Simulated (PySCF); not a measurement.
CF3I, SMILES IC(F)(F)F.

Geometry optimised at r2SCAN-D4/def2-SVP. The def2 effective core potentials stand for the cores of I; spin–orbit coupling is left out.

Calculation: PySCF with r2SCAN/def2-TZVP.

Symmetry labels are those of the subgroup Cs that the program uses (full group C3v).

Computed valence orbital energies around the gap with their symmetry:
```tsv
orbital	symmetry	energy (eV)
HOMO−7	A"	-12.51
HOMO−6	A'	-12.51
HOMO−5	A"	-11.58
HOMO−4	A'	-11.58
HOMO−3	A"	-10.90
HOMO−2	A'	-9.42
HOMO−1	A"	-7.30
HOMO	A'	-7.30
LUMO	A'	-2.71
LUMO+1	A"	2.17
LUMO+2	A'	2.17
LUMO+3	A'	2.90
```
